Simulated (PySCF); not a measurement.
Gas-phase reaction: 2 (CH₃)₃Si + 6 C → 2 Si + 3 C₄H₆ (butadiene)

Energies from PySCF (xtb for GFN2), thermal terms from the rigid-rotor harmonic-oscillator model, ideal gas at 1 bar. † marks an energy on the PBE0/def2-TZVP geometry and frequencies; other levels use their own. MP2 and CCSD(T) freeze the core. 6-31G* has spherical d functions here. Open shells (unrestricted): (CH₃)₃Si (multiplicity 2), C (multiplicity 3, electronic degeneracy 9), Si (multiplicity 3, electronic degeneracy 9); the rest are closed-shell singlets. GFN2 has no spin-polarisation term. Spin-orbit splitting is ignored; it lowers the true energy and changes the entropy of C, Si. (CH₃)₃Si: computed as isolated molecules; such fragments, hydroxides, amides, oligomers or adducts are transient or little studied in the gas. MP2 isn't extrapolated to the basis-set limit; its ΔH°(298 K) is -3163.9 kJ in def2-SVP and -3137.0 kJ in def2-TZVPP. CCSD(T) isn't extrapolated to the basis-set limit. The harmonic model lacks anharmonicity and excited electronic states, which grow with temperature; levels with a mode under 35 cm⁻¹ are left out. Internal rotation in (CH₃)₃Si, C₄H₆ (butadiene) is treated as a harmonic vibration of one conformer, which makes the entropy rough.

ΔH° and ΔS° at 298 K: CCSD(T)/def2-SVP† -3077 kJ, -457 J/K; GFN2-xTB -4462 kJ, -466 J/K; HF/6-31G* -2156 kJ, -454 J/K; HF/def2-TZVP† -2160 kJ, -457 J/K; MP2/def2-SVP† -3164 kJ, -457 J/K.

**Question.** With the heat capacities included, give log10 K (1 bar) at 500, 600, 800, 1600, 2500 K from CCSD(T)/def2-SVP†, GFN2-xTB, HF/6-31G*, HF/def2-TZVP†, MP2/def2-SVP†.

**Answer.** 
| T (K) | CCSD(T)/def2-SVP† | GFN2-xTB | HF/6-31G* | HF/def2-TZVP† | MP2/def2-SVP† |
|---|---|---|---|---|---|
| 500 | 297.1 | 441.4 | 201.0 | 201.4 | 306.2 |
| 600 | 243.2 | 363.5 | 163.2 | 163.4 | 250.8 |
| 800 | 175.7 | 266.0 | 115.7 | 115.9 | 181.4 |
| 1600 | 74.1 | 119.4 | 44.0 | 44.1 | 76.9 |
| 2500 | 37.3 | 66.5 | 18.0 | 18.2 | 39.1 |
